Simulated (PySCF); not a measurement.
Gas-phase reaction: 3 VOF₃ + 3 F₂O ⇌ 3 VF₅ + 2 O₃

Method: PySCF energies plus ideal-gas RRHO corrections (1 bar). † marks an energy on the PBE0/def2-TZVP geometry and frequencies. MP2 freezes the core. All species are closed-shell singlets. MP2 isn't extrapolated to the basis-set limit. Strong static correlation: O₃.

HF/def2-TZVP† gives ΔH°(298 K) = -290 kJ.

**Question.** What do MP2/def2-TZVPP†, PBE0/def2-SVP†, PBE0/def2-QZVP† give?

**Answer.** MP2/def2-TZVPP†: -303 kJ; PBE0/def2-SVP†: -477 kJ; PBE0/def2-QZVP†: -520 kJ. For scale, ΔH°(298 K) is -290 kJ at this level, -444 kJ at ωB97M-V/def2-TZVP†, and runs from -940 to -255 kJ over the 20 levels computed.
